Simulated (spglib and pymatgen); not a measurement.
The cell below is in an arbitrary setting: basis, origin, orientation and order of atoms are not standard.

```cif
data_Al2Te5
_chemical_formula_sum 'Al2 Te5'
_space_group_name_H-M_alt 'P 1'
_space_group_IT_number 1
_cell_length_a 11.31758
_cell_length_b 14.08831
_cell_length_c 7.34896
_cell_angle_alpha 16.560
_cell_angle_beta 48.262
_cell_angle_gamma 46.010
loop_
_space_group_symop_operation_xyz
  'x, y, z'
loop_
_atom_site_label
_atom_site_type_symbol
_atom_site_fract_x
_atom_site_fract_y
_atom_site_fract_z
_atom_site_occupancy
Al1 Al 0.29076 0.60250 0.85467 1
Al2 Al 0.09454 0.05772 0.85467 1
Te1 Te 0.29258 0.41166 0.85467 1
Te2 Te 0.81890 0.12240 0.85467 1
Te3 Te 0.56640 0.53782 0.85467 1
Te4 Te 0.69265 0.83011 0.85467 1
Te5 Te 0.09272 0.24856 0.85467 1
```

### Question
What is the symmetry of this crystal? Give space group, standard cell and sites.

### Answer
Monoclinic, point group 2/m, Pearson symbol mS14; the primitive cell holds 7 atoms. Sites, in one of the equivalent choices of origin:

Space group C2/m (No. 12); a = 14.0883 Å, b = 4.1891 Å, c = 10.2513 Å, α = γ = 90.00°, β = 127.41°

| atom | site | symmetry | x | y | z |
|---|---|---|---|---|---|
| Al | 4i | m | 0.3705 | 0.0000 | 0.5981 |
| Te | 4i | m | 0.4185 | 0.0000 | 0.1262 |
| Te | 2a | 2/m | 0.0000 | 0.0000 | 0.0000 |
| Te | 4i | m | 0.1815 | 0.0000 | 0.5999 |

Coordinates from mp-9254 of the Materials Project (computed, not measured). (spglib and pymatgen; tolerance 0.01 Å.)
